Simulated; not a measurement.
# What TlBiO3 (model cell, started as cubic perovskite with Bi in the octahedra) distorts into, part 2 of 3

Aim: this structure of TlBiO3 (model cell, started as cubic perovskite with Bi in the octahedra) is to be tested for unstable modes, and one is followed downhill.

DFT PBEsol, scalar-relativistic, plane waves, PAW; PAW set soft_1.

So far, highest frequency on the path or at a solved wavevector (cm⁻¹): step 2 (phonons on a q mesh) 559. Also lowest frequency on the path (cm⁻¹): step 2 -78.9.

The structure was built from a prototype and need not be the compound's stable phase.

### 4. The mode frozen in, largest atomic shift 0.6 Å

The atoms are moved along the unstable eigenvector, the largest shift by 0.6 Å, with the cell fixed.

input.yaml reads:

```yaml
crystal:
  lattice:
    - [4.2417336508, 4.2417336508, 0.0]
    - [4.2417336508, 0.0, 4.2417336508]
    - [4.2417336508, 0.0, -4.2417336508]
  atoms:
    - { symbol: Tl, position: [0.0, 0.0, 0.0] }
    - { symbol: Tl, position: [0.0, 0.5, 0.5] }
    - { symbol: Bi, position: [0.5, 0.25, 0.75] }
    - { symbol: Bi, position: [0.5, 0.75, 0.25] }
    - { symbol: O, position: [0.3999786164, 0.0, 0.0] }
    - { symbol: O, position: [0.6000213836, 0.5, 0.5] }
    - { symbol: O, position: [0.0, 0.6000213836, 0.0] }
    - { symbol: O, position: [0.0, -0.1000213836, 0.5] }
    - { symbol: O, position: [0.3999786164, 0.1000213836, 0.5] }
    - { symbol: O, position: [0.6000213836, 0.3999786164, 0.0] }
kpoints:
  mp_grid: { grid: [8, 8, 8] }
hamiltonian:
  xc: pbesol
  pseudopotentials: { kind: paw, paw: { folder: soft_1 }, xc_functional: pbe }
scf:
  occupations: { method: methfessel_paxton, width: 0.2 }
output:
  forces: true
  stress: true
  eigenvalues: true
```

Run with:

```bash
dft run input.yaml --threads 4 --pin off --max-ram 16384MiB --backend cpu --events-out ev --progress --plain --runs-dir out
```

Numbers of over 12 decimals in the logs are rounded to 6 here.

The log of the run:

```text
[...]
Crystal: 10 atoms, lattice volume = 152.637 Å³
Basis set: ecut = 420 eV, 2975 PW (Γ), exchange–correlation on 90×90×90 points (8 copies of the dense FFT grid, shifted against one another)
Bands: 56, of which v1, the nominal top of the filled ones, is band 46 counted from 1 (45 counted from 0)
Symmetry: 12 space group operations
[...]
k-points: 65 of 512
[...]
k-point 0: bands = [... 42 lower, 7.8681, 8.2954, 8.2954, 9.4076, 9.8800, 12.3950, 13.8098, 14.1357, ... 6 higher]
  k-point 1: bands = [... 42 lower, 8.0612, 8.2580, 8.2580, 9.4693, 9.8998, 12.0825, 13.9325, 14.3326, ... 6 higher]
  k-point 2: bands = [... 42 lower, 8.1642, 8.1642, 8.4824, 9.6076, 10.0047, 11.4787, 13.9745, 14.8391, ... 6 higher]
  k-point 64: bands = [... 42 lower, 7.8850, 7.9460, 9.7407, 9.9723, 10.0937, 10.4987, 13.5379, 13.7382, ... 6 higher]
[key lines of the parts left out:]
SCF converged after 9 iterations
Free energy (F): -50441.509660 eV
Fermi energy:    9.937202 eV
P = ⅓ Tr σ = 1.6648 GPa (16.648 kbar)
```

Wall time 8.6 s (4 threads of Arm Neoverse V1, shared host); peak memory 0.77 GiB; 33 s of CPU time.

Numbers from this step:

- pressure: 1.665 GPa
- energy from the undistorted cell: -17.00 meV/atom

The energy, extrapolated to zero smearing, is -17.00 meV/atom against the undistorted cell.

The run ends at a pressure of 1.66 GPa, with forces up to 0.29 eV/Å.

### 5. Energy along the mode, all amplitudes (two of the runs are shown above)

An imaginary frequency means negative curvature, so the energy should fall and then rise again as anharmonic terms take over.

Numbers from this step:

* depth at the lowest point sampled: 17.00 meV/atom
* largest atomic shift at that point: 0.6 Å

Table of energy from the parent by largest atomic shift:

| largest atomic shift (Å) | energy from the parent (meV/atom) |
| --- | --- |
| 0.000 | 0 |
| 0.040 | -0.16 |
| 0.080 | -0.617 |
| 0.140 | -1.70 |
| 0.220 | -3.34 |
| 0.320 | -5.44 |
| 0.450 | -7.89 |
| 0.600 | -17.0 |

Displacement at unit largest shift by atom:

| atom | x (Å) | y (Å) | z (Å) | size |
| --- | --- | --- | --- | --- |
| Tl1 | 0.000 | 0.000 | 0.000 | 0.000 |
| Tl2 | 0.000 | 0.000 | 0.000 | 0.000 |
| Bi3 | 0.000 | 0.000 | 0.000 | 0.000 |
| Bi4 | 0.000 | 0.000 | 0.000 | 0.000 |
| O5 | -0.707 | -0.707 | 0.000 | 1.000 |
| O6 | 0.707 | 0.707 | 0.000 | 1.000 |
| O7 | 0.707 | 0.000 | 0.707 | 1.000 |
| O8 | -0.707 | 0.000 | -0.707 | 1.000 |
| O9 | 0.000 | -0.707 | 0.707 | 1.000 |
| O10 | 0.000 | 0.707 | -0.707 | 1.000 |

The lowest of the steps tried is the last one, at 0.6 Å, 17.0 meV/atom below the parent; the bottom of the well need not coincide with a step.

### 6. Relaxing from the distorted cell

Starting from the lowest point found, all atoms and the cell are let go, so that strain and other modes of the same symmetry can join in.

input.yaml, as its differences from that of step 4:

```diff
@@ -27 +27,6 @@
   eigenvalues: true
+relax:
+  adjacent_minimum: "off"
+  f_tol: 0.002
+  max_steps: 120
+  cell: { stress_tol: 0.03 }
```

The log of the run:

```text
[...]
Crystal: 10 atoms, lattice volume = 152.637 Å³
Basis set: ecut = 420 eV, 2975 PW (Γ), exchange–correlation on 90×90×90 points (8 copies of the dense FFT grid, shifted against one another)
Bands: 56, of which v1, the nominal top of the filled ones, is band 46 counted from 1 (45 counted from 0)
Symmetry: 12 space group operations
[...]
k-points: 65 of 512
[...]
SCF iter   1: F=—  HF=-50443.481736 eV  |F-HF|=—  |Δ(HF+E_count)|=         —  Δρ=6.13e-2  dr2=6.76e0  ethr=3.10e-3  ⟨swp⟩=5.6  Hψ=14625  notcnv=0
[...]
SCF iter   9: F=-50441.509660 eV  HF=-50441.509660 eV  |F-HF|=4.29e-10  |Δ(HF+E_count)|=   6.20e-8  S|Δr|=    0.00e0  Δρ=2.47e-6  dr2=1.32e-8  ethr=1.09e-10  ⟨swp⟩=10.8  Hψ=14664  notcnv=0
SCF 1 converged in 9 iterations: F = -50441.509660 eV  dr2 = 1.32e-8
[...]
relax step   1: F+E_penalty+E_count = -50441.50966025 eV  Δ(F+E_penalty+E_count) = +0.000e0 eV  max|allowed force component| = 2.024e-1 eV/Å  Δτ_max = 0.0000 Å  P = +1.665 GPa  Ω = 152.637 Å³  (9 SCF iters, dr2 threshold 1.00e-7 eV, accepted)
Crystal: 10 atoms, lattice volume = 156.213 Å³
Basis set: ecut = 420 eV, 3047 PW (Γ), exchange–correlation on 90×90×90 points (8 copies of the dense FFT grid, shifted against one another)
[...]
SCF iter   6: F=-50441.630513 eV  HF=-50441.630513 eV  |F-HF|=1.07e-7  |Δ(HF+E_count)|=   2.40e-7  S|Δr|=    0.00e0  Δρ=1.59e-5  dr2=3.34e-7  ethr=1.09e-9  ⟨swp⟩=6.7  Hψ=14935  notcnv=0
SCF 2 converged in 6 iterations: F = -50441.630513 eV  dr2 = 3.34e-7
[...]
relax step   2: F+E_penalty+E_count = -50441.63051335 eV  Δ(F+E_penalty+E_count) = -1.209e-1 eV  max|allowed force component| = 3.574e-1 eV/Å  Δτ_max = 0.0328 Å  P = -0.125 GPa  Ω = 156.213 Å³  energy of the carried Pulay correction = -6.577e-3 eV  (6 SCF iters, dr2 threshold 1.00e-6 eV, accepted)
Crystal: 10 atoms, lattice volume = 162.814 Å³
Basis set: ecut = 420 eV, 3221 PW (Γ), exchange–correlation on 90×90×90 points (8 copies of the dense FFT grid, shifted against one another)
[...]
SCF iter   6: F=-50441.862903 eV  HF=-50441.862903 eV  |F-HF|=3.62e-7  |Δ(HF+E_count)|=   1.49e-6  S|Δr|=    0.00e0  Δρ=2.38e-5  dr2=9.77e-7  ethr=1.09e-9  ⟨swp⟩=5.2  Hψ=17429  notcnv=0
SCF 3 converged in 6 iterations: F = -50441.862903 eV  dr2 = 9.77e-7
relax step   3: F+E_penalty+E_count = -50441.86290294 eV  Δ(F+E_penalty+E_count) = -2.324e-1 eV  max|allowed force component| = 5.793e-1 eV/Å  Δτ_max = 0.0663 Å  P = -3.051 GPa  Ω = 162.814 Å³  energy of the carried Pulay correction = -1.832e-2 eV  (6 SCF iters, dr2 threshold 1.00e-6 eV, accepted)
[... from here on, the SCF cycles and remarks between the steps are left out ...]
relax step   4: F+E_penalty+E_count = -50442.10453599 eV  Δ(F+E_penalty+E_count) = -2.416e-1 eV  max|allowed force component| = 6.075e-1 eV/Å  Δτ_max = 0.0769 Å  P = -5.242 GPa  Ω = 169.116 Å³  energy of the carried Pulay correction = -2.909e-2 eV  (7 SCF iters, dr2 threshold 1.00e-6 eV, accepted)
relax step   5: F+E_penalty+E_count = -50442.56018616 eV  Δ(F+E_penalty+E_count) = -4.557e-1 eV  max|allowed force component| = 7.869e-2 eV/Å  Δτ_max = 0.1085 Å  P = +1.998 GPa  Ω = 160.220 Å³  energy of the carried Pulay correction = -1.377e-2 eV  (7 SCF iters, dr2 threshold 1.00e-6 eV, accepted)
relax step   6: F+E_penalty+E_count = -50442.59789656 eV  Δ(F+E_penalty+E_count) = -3.771e-2 eV  max|allowed force component| = 2.648e-2 eV/Å  Δτ_max = 0.0083 Å  P = +0.514 GPa  Ω = 161.046 Å³  energy of the carried Pulay correction = -1.523e-2 eV  (5 SCF iters, dr2 threshold 1.00e-6 eV, accepted)
relax step   7: F+E_penalty+E_count = -50442.60106849 eV  Δ(F+E_penalty+E_count) = -3.172e-3 eV  max|allowed force component| = 3.061e-2 eV/Å  Δτ_max = 0.0009 Å  P = +0.295 GPa  Ω = 160.643 Å³  energy of the carried Pulay correction = -1.452e-2 eV  (4 SCF iters, dr2 threshold 1.00e-6 eV, accepted)
relax step   8: F+E_penalty+E_count = -50442.60106268 eV  Δ(F+E_penalty+E_count) = +5.813e-6 eV  max|allowed force component| = 3.342e-3 eV/Å  Δτ_max = 0.0040 Å  P = -0.037 GPa  Ω = 161.267 Å³  energy of the carried Pulay correction = -1.561e-2 eV  (4 SCF iters, dr2 threshold 4.38e-7 eV, accepted)
relax step   9: F+E_penalty+E_count = -50442.60116803 eV  Δ(F+E_penalty+E_count) = -1.054e-4 eV  max|allowed force component| = 2.513e-4 eV/Å  Δτ_max = 0.0006 Å  P = +0.002 GPa  Ω = 161.216 Å³  energy of the carried Pulay correction = -1.553e-2 eV  (4 SCF iters, dr2 threshold 4.47e-9 eV, accepted)
relax step  10: F+E_penalty+E_count = -50442.63049971 eV  Δ(F+E_penalty+E_count) = -2.933e-2 eV  max|allowed force component| = 1.024e-4 eV/Å  Δτ_max = 0.0000 Å  P = +0.303 GPa  Ω = 161.216 Å³  stress off target by 5.85e-1 GPa  SCF on the basis re-selected at this cell (its energy is not comparable with the rows above)  (6 SCF iters)
relax step  11: F+E_penalty+E_count = -50442.63116173 eV  Δ(F+E_penalty+E_count) = -6.620e-4 eV  max|allowed force component| = 5.198e-3 eV/Å  Δτ_max = 0.0017 Å  P = +0.073 GPa  Ω = 161.880 Å³  energy of the carried Pulay correction = -1.379e-3 eV  (4 SCF iters, dr2 threshold 8.56e-7 eV, accepted)
relax step  12: F+E_penalty+E_count = -50442.63089072 eV  Δ(F+E_penalty+E_count) = +2.710e-4 eV  max|allowed force component| = 8.191e-4 eV/Å  Δτ_max = 0.0013 Å  P = -0.006 GPa  Ω = 162.063 Å³  energy of the carried Pulay correction = -1.768e-3 eV  (4 SCF iters, dr2 threshold 3.52e-8 eV, accepted)
relax step  13: F+E_penalty+E_count = -50442.63280687 eV  Δ(F+E_penalty+E_count) = -1.916e-3 eV  max|allowed force component| = 8.294e-4 eV/Å  Δτ_max = 0.0000 Å  P = +0.001 GPa  Ω = 162.063 Å³  stress off target by 3.58e-2 GPa  SCF on the basis re-selected at this cell (its energy is not comparable with the rows above)  (5 SCF iters)
relax step  14: F+E_penalty+E_count = -50442.63273248 eV  Δ(F+E_penalty+E_count) = +7.439e-5 eV  max|allowed force component| = 3.050e-5 eV/Å  Δτ_max = 0.0002 Å  P = -0.000 GPa  Ω = 162.104 Å³  energy of the carried Pulay correction = -8.899e-5 eV  (4 SCF iters, dr2 threshold 3.21e-9 eV, accepted)
[...]
SCF iter   4: F=-50442.632819 eV  HF=-50442.632819 eV  |F-HF|=7.28e-12  |Δ(HF+E_count)|=  5.60e-10  S|Δr|=    0.00e0  Δρ=1.43e-7  dr2=2.84e-11  ethr=1.00e-12  ⟨swp⟩=3.5  Hψ=16561  notcnv=0
SCF 15 converged in 4 iterations: F = -50442.632819 eV  dr2 = 2.84e-11
relax step  15: F+E_penalty+E_count = -50442.63281859 eV  Δ(F+E_penalty+E_count) = -8.611e-5 eV  max|allowed force component| = 2.661e-5 eV/Å  Δτ_max = 0.0000 Å  P = -0.000 GPa  Ω = 162.104 Å³  stress off target by 4.00e-3 GPa  SCF on the basis re-selected at this cell (its energy is not comparable with the rows above)  (4 SCF iters)
[...]
SCF converged after 4 iterations
[...]
Free energy (F): -50442.632819 eV
[...]
Internal energy: -50442.639460 eV  (E = F + TS)
E sigma→0 (E₀):  -50442.634479 eV
Entropy (-TS):   0.006642 eV (0.664 meV/atom)
Fermi energy:    9.896027 eV
[...]
--- Forces (eV/Å), atoms counted from 1 ---
  atom   1  Tl     0.00000000    -0.00000000     0.00000000
  atom   2  Tl    -0.00000000     0.00000000    -0.00000000
  atom   3  Bi    -0.00000000    -0.00000000    -0.00000000
  atom   4  Bi    -0.00000000     0.00000000    -0.00000000
  atom   5  O      0.00002661     0.00002661    -0.00000000
  atom   6  O     -0.00002661    -0.00002661     0.00000000
  atom   7  O     -0.00002661     0.00000000    -0.00002661
  atom   8  O      0.00002661    -0.00000000     0.00002661
  atom   9  O      0.00000000     0.00002661    -0.00002661
  atom  10  O     -0.00000000    -0.00002661     0.00002661
  max |Σ_I F_I| component: 2.46e-18 eV/Å
--- Stress (GPa, compression-positive) ---
       -0.000150      -0.002075      -0.002075
       -0.002075      -0.000150       0.002075
       -0.002075       0.002075      -0.000150
  P = ⅓ Tr σ = -0.0002 GPa (-0.002 kbar)
--- Band table (eV; the first three rows and the last of 65) ---
  k-point 0: bands = [... 42 lower, 7.5051, 7.5068, 7.5068, 9.9126, 9.9804, 10.3901, 12.8314, 12.8314, ... 6 higher]
  k-point 1: bands = [... 42 lower, 7.5163, 7.5163, 7.5422, 9.4784, 10.3110, 10.3910, 12.9549, 12.9549, ... 6 higher]
  k-point 2: bands = [... 42 lower, 7.5068, 7.5068, 7.6063, 8.9383, 10.4250, 10.5558, 13.0707, 13.2946, ... 6 higher]
  k-point 64: bands = [... 42 lower, 7.2890, 7.3711, 8.4793, 8.5175, 10.4212, 10.6114, 12.3526, 12.4861, ... 6 higher]
--- Relaxed structure (12 steps of the walk, 12 accepted, 3 SCFs on fresh bases) ---
  F+E_penalty+E_count = -50442.63281859 eV   max|allowed force component| = 2.661e-5 eV/Å   (the final SCF, on the basis selected at the relaxed cell)
  cell:  # Å, volume = 162.1040 Å³
    - [4.246280, 4.246280, 0.0]
    - [4.246280, 0.0, 4.246280]
    - [4.412208, -0.165928, -4.412208]
  atoms:
    - { symbol: Tl, position: [0, 0, 0] }
    - { symbol: Tl, position: [2.0057740190981832e-18, 0.5, 0.5] }
    - { symbol: Bi, position: [0.500000, 0.250000, 0.750000] }
    - { symbol: Bi, position: [0.500000, 0.750000, 0.250000] }
    - { symbol: O, position: [0.351297, 1.915781888543816e-18, -1.776911950727859e-18] }
    - { symbol: O, position: [0.648703, 0.500000, 0.5] }
    - { symbol: O, position: [-1.734723475976807e-18, 0.648703, 0.0] }
    - { symbol: O, position: [1.734723475976807e-18, -0.148703, 0.5] }
    - { symbol: O, position: [0.351297, 0.148703, 0.5] }
    - { symbol: O, position: [0.648703, 0.351297, -5.551115123125783e-17] }
```

The job ended after 1.9 min (4 threads; peak memory 0.83 GiB).

Relaxation path:

| step | energy less that of the first step (eV) | largest force component (eV/Å) | pressure (GPa) | volume (Å³) |
| --- | --- | --- | --- | --- |
| 1 | 0.0000 | 0.2024 | 1.66 | 152.64 |
| 2 | -0.1209 | 0.3574 | -0.13 | 156.21 |
| 3 | -0.3532 | 0.5793 | -3.05 | 162.81 |
| 4 | -0.5949 | 0.6075 | -5.24 | 169.12 |
| 5 | -1.0505 | 0.0787 | 2.00 | 160.22 |
| 6 | -1.0882 | 0.0265 | 0.51 | 161.05 |
| 7 | -1.0914 | 0.0306 | 0.30 | 160.64 |
| 8 | -1.0914 | 0.0033 | -0.04 | 161.27 |
| 9 | -1.0915 | 0.0003 | 0.00 | 161.22 |
| 10* | -1.1208 | 0.0001 | 0.30 | 161.22 |
| 11 | -1.1215 | 0.0052 | 0.07 | 161.88 |
| 12 | -1.1212 | 0.0008 | -0.01 | 162.06 |
| 13* | -1.1231 | 0.0008 | 0.00 | 162.06 |
| 14 | -1.1231 | 0.0000 | 0.00 | 162.10 |
| 15* | -1.1232 | 0.0000 | 0.00 | 162.10 |

Relaxation steps marked * repeat the geometry before them on a plane-wave basis chosen anew for their cell, so energy and pressure can jump there.

Forces are held to the 12 operations that the run works with; a distortion that breaks them can't arise in this run.

| conventional cell, symmetrised | before | after | change |
| --- | --- | --- | --- |
| a (Å) | 5.999 | 6.005 | +0.1 % |
| b (Å) | 5.999 | 6.005 | +0.1 % |
| c (Å) | 14.694 | 15.572 | +6.0 % |
| volume (Å³/atom) | 15.26 | 16.21 | +6.2 % |

The atoms that moved most (Å, as changes of fractional coordinates times the final cell):

| atom | dx | dy | dz | length |
| --- | --- | --- | --- | --- |
| O10 | 0.000 | 0.207 | -0.207 | 0.292 |
| O9 | 0.000 | -0.207 | 0.207 | 0.292 |
| O8 | -0.207 | 0.000 | -0.207 | 0.292 |
| O6 | 0.207 | 0.207 | 0.000 | 0.292 |
| O5 | -0.207 | -0.207 | 0.000 | 0.292 |
| O7 | 0.207 | 0.000 | 0.207 | 0.292 |

Final coordinates:

```cif
data_structure
_symmetry_space_group_name_H-M 'P 1'
_symmetry_Int_Tables_number 1
_cell_length_a 6.0051
_cell_length_b 6.0051
_cell_length_c 6.2420
_cell_angle_alpha 90.000
_cell_angle_beta 61.248
_cell_angle_gamma 60.000
_cell_volume 162.10
loop_
_atom_site_label
_atom_site_type_symbol
_atom_site_fract_x
_atom_site_fract_y
_atom_site_fract_z
_atom_site_occupancy
Tl1 Tl 0.00000 0.00000 0.00000 1
Tl2 Tl 0.00000 0.50000 0.50000 1
Bi3 Bi 0.50000 0.25000 0.75000 1
Bi4 Bi 0.50000 0.75000 0.25000 1
O5 O 0.35130 0.00000 0.00000 1
O6 O 0.64870 0.50000 0.50000 1
O7 O 0.00000 0.64870 0.00000 1
O8 O 0.00000 0.85130 0.50000 1
O9 O 0.35130 0.14870 0.50000 1
O10 O 0.64870 0.35130 0.00000 1
```

Numbers from this step:

```yaml
pressure: -1.50e-4 GPa
volume_per_atom: 16.21 Å³
```

The distorted start has space group R-3c; the relaxation ends in R-3c.

### 7. The new phase in its own primitive cell

The relaxed structure is symmetrised, reduced to its primitive cell and relaxed tightly, as its phonons need.

input.yaml reads:

```yaml
crystal:
  lattice:
    - [3.002573322, 1.7335365157, 5.190578275]
    - [-3.002573322, 1.7335365157, 5.190578275]
    - [0.0, -3.4670730315, 5.190578275]
  atoms:
    - { symbol: Tl, position: [0.75, 0.75, 0.75] }
    - { symbol: Tl, position: [0.25, 0.25, 0.25] }
    - { symbol: Bi, position: [0.5, 0.5, 0.5] }
    - { symbol: Bi, position: [0.0, 0.0, 0.0] }
    - { symbol: O, position: [0.1012974871, 0.75, 0.3987025129] }
    - { symbol: O, position: [0.8987025129, 0.25, 0.6012974871] }
    - { symbol: O, position: [0.3987025129, 0.1012974871, 0.75] }
    - { symbol: O, position: [0.6012974871, 0.8987025129, 0.25] }
    - { symbol: O, position: [0.25, 0.6012974871, 0.8987025129] }
    - { symbol: O, position: [0.75, 0.3987025129, 0.1012974871] }
kpoints:
  mp_grid: { grid: [9, 9, 9] }
hamiltonian:
  xc: pbesol
  pseudopotentials: { kind: paw, paw: { folder: soft_1 }, xc_functional: pbe }
scf:
  occupations: { method: methfessel_paxton, width: 0.2 }
output:
  forces: true
  stress: true
  eigenvalues: true
relax:
  adjacent_minimum: "off"
  f_tol: 0.001
  max_steps: 60
  cell: { stress_tol: 0.01 }
```

The log of the run:

```text
[...]
Crystal: 10 atoms, lattice volume = 162.104 Å³
Basis set: ecut = 420 eV, 3173 PW (Γ), exchange–correlation on 90×90×90 points (8 copies of the dense FFT grid, shifted against one another)
Bands: 56, of which v1, the nominal top of the filled ones, is band 46 counted from 1 (45 counted from 0)
Symmetry: 12 space group operations
[...]
k-points: 85 of 729
[...]
- { symbol: Bi, position: [0.500000, 0.500000, 0.5] }
    - { symbol: Bi, position: [0.0, 0.0, 0.0] }
    - { symbol: O, position: [0.101297, 0.75, 0.3987025129] }
    - { symbol: O, position: [0.898703, 0.250000, 0.6012974871] }
    - { symbol: O, position: [0.398703, 0.101297, 0.75] }
    - { symbol: O, position: [0.601297, 0.898703, 0.250000] }
    - { symbol: O, position: [0.250000, 0.601297, 0.898703] }
    - { symbol: O, position: [0.750000, 0.398703, 0.101297] }
[key lines of the parts left out:]
SCF converged after 5 iterations
Free energy (F): -50442.632884 eV
Fermi energy:    9.896492 eV
P = ⅓ Tr σ = -0.0008 GPa (-0.008 kbar)
```

Wall time 28 s (4 threads); peak memory 0.91 GiB.

Little changed from the start: no atom moved by 0.005 Å and no cell edge by 0.1 %.

This step gave:

```
pressure : -8.38e-4 GPa
```

The largest force component left is 0.72 meV/Å and the pressure is -0.001 GPa, within the tolerances set. The cell now holds 16.21 Å³/atom.

[end of part 2 of 3]

[Logs are printed without paths, hosts, clocks, repeated set-up lines and the standing remarks that a program may print on its own settings, such as how far it seeks lower states.]

[Hosts, paths, dates, database ids (printed as entryN), source tags and the programs' standing remarks are cut or masked in the printed files.]
